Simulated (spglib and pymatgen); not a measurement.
## GdHSe: a form to analyse

A powder of GdHSe is hexagonal.

Simulated powder pattern, Cu Kα, λ = 1.54184 Å (kinematic, ideal powder, no thermal factors, no anomalous dispersion; the 18 strongest lines at most, above 1 %, up to 2θ = 90°):

```
2θ (°)  I/Imax (%)
------  ----------
22.51          6.8
26.48           42
35.02          100
45.94           10
46.75           29
52.48          4.5
53.81           12
54.53          5.9
59.72           21
67.63           19
74.00          4.8
74.60          4.7
77.90          9.9
79.08           19
86.81          5.0
```

What lattice and cell parameters give these lines?

Centring P, a = 3.8865 Å, b = 3.8865 Å, c = 3.9507 Å, α = 90.00°, β = 90.00°, γ = 120.00°. Lines: 22.51° (0001), 26.48° (1 0 -1 0), 35.02° (1 0 -1 1), 45.94° (0002), 46.75° (1 1 -2 0), 52.48° (1 1 -2 1), 53.81° (1 0 -1 2), 54.53° (2 0 -2 0), 59.72° (2 0 -2 1), 67.63° (1 1 -2 2), 74.00° (2 0 -2 2), 74.60° (2 1 -3 0), 77.90° (1 0 -1 3), 79.08° (2 1 -3 1), 86.81° (3 0 -3 0). The structure behind the pattern has space group P-6m2 (No. 187); the lines alone need not fix it.

Coordinates from mp-1207092 of the Materials Project (computed, not measured). By spglib and pymatgen, symprec 0.01 Å.
